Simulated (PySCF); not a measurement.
PySCF input:

```python
from pyscf import gto, scf, mp, cc as ccmod

mol = gto.M(
    atom='''
    Al    0.14693981    0.02900004    0.04566136
    H    -0.74395545   -1.40050870   -0.20653710
    H    -1.16626205    1.02350812   -0.38706056
    ''',
    basis='cc-pvdz',
    charge=-1,
    spin=0,
    verbose=4,
)

mf = scf.RHF(mol)
mf.conv_tol = 1e-10
mf.max_cycle = 100
mf.kernel()
mp2 = mp.MP2(mf, frozen=5).run()
cc = ccmod.CCSD(mf, frozen=5)
cc.max_cycle = 100
cc.kernel()
et = cc.ccsd_t()
print(f'E(CCSD(T)) = {cc.e_tot + et:.9f}')
```

Task: Predict the final energy.

Result: -243.12568 Eh (CCSD(T)/cc-pVDZ).
